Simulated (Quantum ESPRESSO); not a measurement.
Quick settings and what they miss: ZrSe (P-6m2, 2 atoms in the cell)

Self-consistent single point.

```
CELL_PARAMETERS angstrom
      3.49423     0.00000     0.00000
     -1.74712     3.02609     0.00000
      0.00000     0.00000     3.54422
ATOMIC_POSITIONS crystal
  Zr 0.00000 0.00000 0.00000
  Se 0.33333 0.66667 0.50000
```

Method: PBEsol, PseudoDojo standard norm-conserving (PBESOL) pseudopotentials (plane waves; Quantum ESPRESSO 7.5).

Base settings: ecutwfc = 90 Ry; occupations = smearing; smearing = marzari-vanderbilt; degauss = 0.019992 Ry; potentials = {Zr: Zr.upf, Se: Se.upf}; K_POINTS = automatic 7 7 6 0 0 0; conv_thr = 1e-10 Ry.

Tight run (finer mesh or higher cutoff; not a proven limit): ecutwfc: 90 Ry → 126 Ry; conv_thr: 1e-10 Ry → 7.3e-11 Ry; K_POINTS: automatic 7 7 6 0 0 0 → automatic 10 10 9 0 0 0. It gave Fermi level (on the code's own zero) 16.11 eV; pressure 5.27 GPa.

Quick runs, as changes from the base:
- A: the base itself
- B: ecutwfc: 90 Ry → 45 Ry; K_POINTS: automatic 7 7 6 0 0 0 → automatic 2 2 2 0 0 0
- C: ecutwfc: 90 Ry → 72 Ry; degauss: 0.019992 Ry → 0.0099958 Ry; K_POINTS: automatic 7 7 6 0 0 0 → automatic 2 2 2 1 1 1
- D: ecutwfc: 90 Ry → 63 Ry; smearing: marzari-vanderbilt → fermi-dirac; degauss: 0.019992 Ry → 0.0099958 Ry; K_POINTS: automatic 7 7 6 0 0 0 → automatic 8 8 8 0 0 0
- E: smearing: marzari-vanderbilt → gaussian; degauss: 0.019992 Ry → 0.0099958 Ry; K_POINTS: automatic 7 7 6 0 0 0 → automatic 4 4 4 0 0 0
- F: ecutwfc: 90 Ry → 54 Ry; conv_thr: 1e-10 Ry → 7.3e-06 Ry; K_POINTS: automatic 7 7 6 0 0 0 → automatic 1 1 1 1 1 1

Energies are extrapolated to zero smearing width, which holds to low order in the width alone (under cold and Methfessel-Paxton smearing the free energy itself is taken).

Dashes: pressure of F, not trusted under this conv_thr with d or f elements.

The count of work is k-points × plane waves × bands × iterations; it is no time. 

The starting cell comes from a database of computed structures (which also holds hypothetical and non-ambient phases and stackings), without a prior relaxation at this level. Its lattice was rescaled by a random factor within 2.5 % of one. In the base run, with a pressure of about 5 GPa the cell is away from its equilibrium volume at this level.

| run | energy less tight (meV/atom) | pressure less tight (GPa) | count of work / tight |
|---|---|---|---|
| A | 0.5 | 0.02 | 0.28 |
| B | 14657.4 | -597.01 | 0.014 |
| C | -66.3 | -4.41 | 0.014 |
| D | 333.6 | -31.24 | 0.25 |
| E | 31.7 | 0.46 | 0.10 |
| F | 1963.8 | – | 0.0025 |

Among the runs at the tight run's level, the energy misses run from 0.5 to 14657.4 meV/atom.
